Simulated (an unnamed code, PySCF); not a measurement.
System: C6H13, charge 0, multiplicity 2. It need not be the lowest isomer of its formula. 
Coordinates optimised at B3LYP-D3(BJ)/def2-TZVP (unnamed code):
```
C
H 1 1.0979
C 1 1.5289 2 108.15
H 3 1.0902 1 111.93 2 -56.75
H 3 1.0909 4 107.85 1 -122.29
H 3 1.0941 4 107.89 5 -116.04
C 1 1.5330 2 107.67 3 -121.53
H 7 1.0944 1 108.46 2 -65.01
H 7 1.0960 8 106.11 1 116.71
C 7 1.5265 8 108.95 9 117.85
H 10 1.0908 7 111.94 8 -173.64
H 10 1.0915 11 107.43 7 -122.04
H 10 1.0931 11 107.68 12 -115.72
C 1 1.5381 2 107.31 7 -118.86
H 14 1.0965 1 109.28 2 -177.43
H 14 1.1030 15 105.03 1 115.57
C 14 1.4838 15 110.10 16 117.81
H 17 1.0810 14 121.40 15 -29.94
H 17 1.0826 18 117.67 14 171.92
```
Charge 0, spin multiplicity 2.


Property: enthalpy of formation at 298 K (from the atomisation energy, B3LYP-D3(BJ)/def2-TZVP harmonic zero-point and thermal terms from PySCF, and the atoms' enthalpies of formation in the G2/97 table; no spin-orbit terms, and no core term in the frozen-core levels), in kJ/mol. Valence correlation only, unless marked. UHF or UKS for open shells. Spin-orbit coupling is left out. No relativistic terms. The coupled-cluster limit lacks core correlation, which all-electron functionals hold. CBS(X,Y): correlation extrapolated as X^-3; Hartree-Fock from the larger set. [CCSD(T)-MP2]/basis is that difference in the basis named.

| level | program | enthalpy of formation at 298 K (kJ/mol) |
|---|---|---|
| revPBE/def2-TZVPD | unnamed code | 185.4 |

Question: Predict the RI-MP2/CBS(cc-pVTZ,cc-pVQZ)+[CCSD(T)-MP2]/cc-pVTZ result (unnamed code).

Answer: 41.1 kJ/mol, so revPBE/def2-TZVPD differs from it by 144.3 kJ/mol.
